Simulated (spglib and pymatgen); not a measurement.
```cif
data_Cu16Ti4
_chemical_formula_sum 'Ti4 Cu16'
_space_group_name_H-M_alt 'Pnma'
_space_group_IT_number 62
_space_group_name_Hall '-P 2ac 2n'
_cell_length_a 4.46834
_cell_length_b 4.29939
_cell_length_c 12.83888
_cell_angle_alpha 90.000
_cell_angle_beta 90.000
_cell_angle_gamma 90.000
loop_
_space_group_symop_operation_xyz
  'x, y, z'
  '-x, -y, -z'
  '-x+1/2, -y, z+1/2'
  'x+1/2, y, -z+1/2'
  'x+1/2, -y+1/2, -z+1/2'
  '-x+1/2, y+1/2, z+1/2'
  '-x, y+1/2, -z'
  'x, -y+1/2, z'
loop_
_atom_site_label
_atom_site_type_symbol
_atom_site_symmetry_multiplicity
_atom_site_Wyckoff_symbol
_atom_site_fract_x
_atom_site_fract_y
_atom_site_fract_z
_atom_site_occupancy
Ti1 Ti 4 c 0.15669 0.25000 0.59703 1
Cu1 Cu 4 c 0.16155 0.25000 0.00270 1
Cu2 Cu 4 c 0.15751 0.25000 0.79943 1
Cu3 Cu 4 c 0.17867 0.25000 0.39525 1
Cu4 Cu 4 c 0.17362 0.25000 0.20223 1
```

Question: Describe the stacking of atomic layers parallel to (110) and the surface mesh of an ideal cut.

Answer: Surface mesh 6.201 Å × 12.839 Å, angle 90.0°, area 79.61 Å². The stacking repeats (up to a lateral shift) every 3.098 Å. Layers (atoms within 0.1 Å grouped), per mesh:

```tsv
layer	height (Å)	atoms	gap to next (Å)
1	0.03	Ti Cu4	0.52
2	0.55	Cu4 Ti	1.03
3	1.58	Ti Cu4	0.52
4	2.10	Cu4 Ti	1.03
```

The structure is the DFT-relaxed one (GGA, GGA+U or r2SCAN) of Materials Project entry mp-1188441. By spglib and pymatgen, symprec 0.01 Å.
